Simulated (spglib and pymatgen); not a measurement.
Film: LuInPt, P-62m (No. 189), a = b = 7.5568 Å, c = 3.7677 Å, α = β = 90.00°, γ = 120.00°.

Substrate: Pt, Fm-3m (No. 225), a = b = c = 3.9432 Å, α = β = γ = 90.00°; face (001).

Problem. Find a small coincidence cell for low-index faces of LuInPt on Pt (001), and its misfit.

Solution. This is not unique; one that fits is lattice matching after Zur and McGill, cells up to 250 Å², about 3 % in length and 1 % in angle, strain as put on the film; geometry alone, chemistry at the interface ignored.

```tsv
film face	film meshes	substrate meshes	area (Å²)	side 1 (Å)	side 2 (Å)	angle (°)	strain 1 (%)	strain 2 (%)
(001)	none	–	–	–	–	–	–	–
(100)	5	18	139.9	8.36	16.73	90.0	-0.9	-0.8
(110)	none	–	–	–	–	–	–	–
(101)	4	29	225.5	15.02	15.02	90.0	-0.6	-0.7
```

Pt: Coordinates from mp-126 of the Materials Project (computed, not measured).

The structure is the DFT-relaxed one (GGA, GGA+U or r2SCAN) of Materials Project entry mp-569848. By spglib and pymatgen, symprec 0.01 Å.
